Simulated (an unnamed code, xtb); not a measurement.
One start, two levels: Al(Me)2(NH3) (intended: bonds 2 Al–C, 1 Al–N, 6 C–H, 3 H–N), torsions set: C2-Al1-C6-H7 = 90 deg, C2-Al1-N10-H11 = -60 deg.

```xyz
13

Al     0.0872     1.0566     0.1815
C     -1.2975     0.6102    -1.2537
H     -0.9778     0.9350    -2.2506
H     -2.2446     1.1247    -1.0660
H     -1.5535    -0.4530    -1.3469
C     -0.0396     0.0305     1.9419
H      0.5374    -0.9015     1.9705
H     -1.0686    -0.2331     2.2198
H      0.3380     0.6394     2.7696
N      1.4260    -0.4899    -0.6871
H      0.8692    -1.3351    -0.5991
H      2.3070    -0.6409    -0.2078
H      1.6169    -0.3427    -1.6717
```
Charge 0, spin multiplicity 2.

With GFN2-xTB as run in xtb 6.7.1 the first stationary point (minimum) lies 2.59 kJ/mol below the start; the intended bonds are there; point group Cs.

Question: What does PBE0/def2-TZVP, unrestricted as run in the unnamed code give from the same start?

Answer: The same connectivity: the first stationary point (minimum) lies 17.42 kJ/mol below the start; the intended bonds are there; point group Cs.
Distances (Å): Al1–C2 1.987, Al1–C6 1.987, Al1–N10 2.094, C2–H3 1.095, C2–H4 1.095, C2–H5 1.098, C6–H7 1.098, C6–H8 1.095, C6–H9 1.095, N10–H11 1.018, N10–H12 1.015, N10–H13 1.015; angles (°): C2–Al1–C6 116.9, C2–Al1–N10 99.1, C6–Al1–N10 99.0, Al1–C2–H3 113.3, Al1–C2–H4 110.7, Al1–C2–H5 111.7, H3–C2–H4 106.5, H3–C2–H5 107.7, H4–C2–H5 106.6, Al1–C6–H7 111.7, Al1–C6–H8 110.7, Al1–C6–H9 113.3, H7–C6–H8 106.6, H7–C6–H9 107.7 (the first ones only). GFN2-xTB: This xTB method has no spin polarisation; the multiplicity only sets the occupations.
PBE0: <S²> = 0.75. Bonds are judged by distance (1.2 times the sum of covalent radii, 1.32 for bridging hydrogen, 1.5 where pieces are held stiffly; atoms across a flat four-ring of two O, N, S or halogen bridges, and doubly bridged s-block atoms, are not joined).
